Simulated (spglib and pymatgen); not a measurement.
## Ca5Si3: a form to analyse

Space group I4/mcm (No. 140); a = 7.6538 Å, b = 7.6538 Å, c = 14.7756 Å, α = 90.00°, β = 90.00°, γ = 90.00°

```csv
atom,site,symmetry,x,y,z
Ca,16l,..m,0.3194,0.1806,0.1390
Ca,4c,4/m..,0.0000,0.0000,0.0000
Si,8h,m.2m,0.1121,0.3879,0.0000
Si,4a,422,0.0000,0.0000,0.2500
```

### Question
Which lines does a powder of this crystal give with neutron radiation (λ = 1.5401 Å)?

### Answer
Simulated powder pattern, neutron, λ = 1.5401 Å (kinematic, ideal powder, no thermal factors, coherent scattering alone; the 30 strongest lines at most, above 1 %, up to 2θ = 90°):

| 2θ (°) | d (Å) | I/Imax (%) | hkl |
|---|---|---|---|
| 11.97 | 7.388 | 9.3 | (002) |
| 29.24 | 3.051 | 11 | (114) |
| 31.80 | 2.811 | 100 | (213) |
| 33.07 | 2.706 | 24 | (220) |
| 33.68 | 2.658 | 75 | (204) |
| 36.44 | 2.463 | 12 | (006) |
| 37.10 | 2.420 | 53 | (310) |
| 40.27 | 2.237 | 22 | (215) |
| 43.00 | 2.101 | 19 | (321) |
| 49.28 | 1.847 | 20 | (008) |
| 49.43 | 1.842 | 26 | (411) |
| 50.76 | 1.797 | 9.0 | (217) |
| 52.63 | 1.737 | 24 | (413) |
| 52.99 | 1.726 | 8.7 | (316) |
| 56.72 | 1.621 | 35 | (334) |
| 60.63 | 1.525 | 13 | (228) |
| 61.92 | 1.497 | 13 | (327) |
| 63.26 | 1.468 | 36 | (318) |
| 67.07 | 1.394 | 34 | (417) |
| 67.25 | 1.391 | 44 | (514) |
| 68.65 | 1.366 | 10 | (523) |
| 71.84 | 1.313 | 18 | (530) |
| 74.26 | 1.276 | 10 | (600) |
| 74.62 | 1.270 | 11 | (444) |
| 75.79 | 1.254 | 9.2 | (611) |
| 76.03 | 1.250 | 29 | (2 1 11) |
| 82.14 | 1.172 | 10 | (2 0 12) |
| 82.76 | 1.165 | 7.6 | (518) |
| 84.07 | 1.150 | 26 | (624) |
| 89.74 | 1.091 | 10 | (448) |

Coordinates from mp-793 of the Materials Project (computed, not measured). Analysis: spglib and pymatgen, 0.01 Å.
